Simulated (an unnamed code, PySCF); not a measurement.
Potential energy curve for FBe (cation, charge +1), lowest singlet found (which spin is the ground state isn't settled by this scan).

Levels: RMP2/3-21G = restricted MP2 (frozen core)/3-21G run with PySCF 2.14.0; RHF/3-21G = restricted Hartree-Fock/3-21G in PySCF; UKS-B3LYP/6-31G* = unrestricted B3LYP/6-31G*, spherical d (PySCF); FCI = full CI/cc-pVDZ, frozen core in the unnamed code.

Energies relative to the lowest point of each curve between 1.20 and 1.66 Å, where full CI is lowest, in kJ/mol; the last columns give the difference from FCI:

```tsv
R / Å	RMP2/3-21G	RHF/3-21G	UKS-B3LYP/6-31G*	FCI	RMP2/3-21G − FCI	RHF/3-21G − FCI	UKS-B3LYP/6-31G* − FCI
1.11	240.2	224.5	175.0	232.9	7.4	-8.4	-57.9
1.20	78.1	68.9	50.2	84.2	-6.1	-15.3	-34.0
1.27	18.6	14.5	9.1	26.3	-7.7	-11.8	-17.2
1.32	0.7	0.0	0.0	6.3	-5.6	-6.3	-6.3
1.39	0.0	3.9	7.1	0.0	0.0	3.9	7.1
1.44	12.2	19.1	22.4	7.0	5.1	12.1	15.4
1.49	31.8	41.7	43.8	21.2	10.6	20.5	22.6
1.53	51.5	63.6	64.1	36.4	15.1	27.2	27.7
1.59	85.7	101.1	98.3	64.2	21.5	36.9	34.1
1.66	130.2	149.2	141.7	101.6	28.6	47.6	40.1
1.74	184.0	207.1	193.6	148.2	35.8	59.0	45.4
1.83	245.0	273.1	252.0	202.1	43.0	71.0	49.9
1.92	304.0	337.6	308.6	254.8	49.2	82.7	53.8
2.07	393.0	438.1	395.4	334.5	58.5	103.6	60.9
2.22	466.5	527.4	463.7	398.4	68.1	129.1	65.3
2.44	545.6	637.4	521.9	459.4	86.2	178.0	62.5
2.69	599.8	735.7	551.7	493.1	106.6	242.6	58.5
```

RMP2/3-21G is furthest from FCI at 2.69 (106.6 kJ/mol, above); its mean absolute difference over the points is 32.7 kJ/mol.

RHF/3-21G is furthest from FCI at 2.69 (242.6 kJ/mol, above); its mean absolute difference over the points is 62.1 kJ/mol.

UKS-B3LYP/6-31G* is furthest from FCI at 2.22 (65.3 kJ/mol, above); its mean absolute difference over the points is 38.8 kJ/mol.

The scan ran from 1.11 to 5.19 Å; beyond the distances shown full CI changes its symmetry label. The restricted form behind RMP2/3-21G, RHF/3-21G keeps the bonding electrons paired and can't separate into open-shell fragments. The unrestricted determinant behind UKS-B3LYP/6-31G* is spin-contaminated at 2.22 to 2.69 Å (<S²> up to 0.9, against 0.00 for a pure singlet).
